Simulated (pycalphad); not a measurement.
# Phase fractions of Y-20.5Mg (at.%)

Computed with pycalphad from the COST 507 light-alloy database (1999), at 1 atm. No gas phase is included, though pure Mg would boil below 1610 K. The database dates from 1999; later assessments differ in places, in temperatures and in the compounds included. Phase fractions are per mole of atoms. Diffusion is slow at the low end, where real alloys seldom reach equilibrium.

```
T (K)  liquid    bcc    hcp  MGY_GAMMA
-----  ------  -----  -----  ---------
1610    1.000      -      -          -
1530    0.390  0.610      -          -
1450        -  1.000      -          -
1330        -  0.869  0.131          -
1250        -  0.648  0.352          -
1170        -  0.505  0.495          -
1090        -  0.411  0.589          -
1010        -      -  0.818      0.182
930         -      -  0.745      0.255
850         -      -  0.693      0.307
770         -      -  0.656      0.344
690         -      -  0.630      0.370
610         -      -  0.612      0.388
530         -      -  0.601      0.399
450         -      -  0.594      0.406
370         -      -  0.591      0.409
```

Database names, with the compositions (at.%) that they take in these runs: MGY_GAMMA: Y 50 Mg 50.
